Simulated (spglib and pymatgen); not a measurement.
Simulated powder pattern, Fe Kα, λ = 1.93735 Å (kinematic, ideal powder, no thermal factors, no anomalous dispersion; the 14 strongest lines at most, above 1 %, up to 2θ = 90°):

```csv
2θ (°),I/Imax (%)
34.99,96
35.72,100
40.83,24
41.17,45
58.65,17
59.38,57
60.62,13
70.57,13
70.61,30
71.02,15
71.95,26
73.92,10.0
75.68,11
89.38,9.7
```

Task: Which structure gives this pattern?
(A) LaNO4, Pmmn, origin choice 1 (No. 59), a = 4.0249 Å, b = 4.7707 Å, c = 8.0268 Å, α = β = γ = 90.00°
(B) La3TaO7, Cmmm (No. 65), a = 7.6778 Å, b = 11.1089 Å, c = 3.9556 Å, α = β = γ = 90.00°
(C) LaAuO2, R-3m, hexagonal axes (No. 166), a = b = 3.8800 Å, c = 17.8178 Å, α = β = 90.00°, γ = 120.00°
(D) LaAuO2, P6₃/mmc (No. 194), a = b = 3.8755 Å, c = 11.8963 Å, α = β = 90.00°, γ = 120.00°

Result: B, La3TaO7, Cmmm (No. 65), a = 7.6778 Å, b = 11.1089 Å, c = 3.9556 Å, α = β = γ = 90.00°

Other candidates: LaAuO2, DFT-relaxed, Materials Project mp-996952; LaAuO2, DFT-relaxed, Materials Project mp-997003; LaNO4, DFT-relaxed, Materials Project mp-1222947.

Coordinates from mp-1102291 of the Materials Project (computed, not measured). Analysis: spglib and pymatgen, 0.01 Å.
